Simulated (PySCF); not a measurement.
Gas-phase reaction: 2 AlH + 3 F₂ + 2 N₂H₂ = 2 AlF₃.NH₃ + 2 N

Energies from PySCF, thermal terms from the rigid-rotor harmonic-oscillator model, ideal gas at 1 bar. † marks an energy on the PBE0/def2-TZVP geometry and frequencies. Open shells (unrestricted): N (multiplicity 4); the rest are closed-shell singlets. Adducts (AlF₃.NH₃) have no counterpoise correction, and HF, PBE, BLYP, B3LYP and PBE0 lack dispersion. AlF₃.NH₃: computed as isolated molecules; such fragments, hydroxides, amides, oligomers or adducts are transient or little studied in the gas.

r2SCAN/def2-TZVP† gives ΔH°(298 K) = -2811 kJ.

### Question
What do M06-2X/def2-TZVP†, PBE0/def2-SVP†, PBE/def2-TZVP† give?

### Answer
M06-2X/def2-TZVP†: -2838 kJ; PBE0/def2-SVP†: -2676 kJ; PBE/def2-TZVP†: -2485 kJ. For scale, ΔH°(298 K) is -2811 kJ at this level, -2717 kJ at ωB97M-V/def2-TZVP†, and runs from -3364 to -2447 kJ over the 19 levels computed.
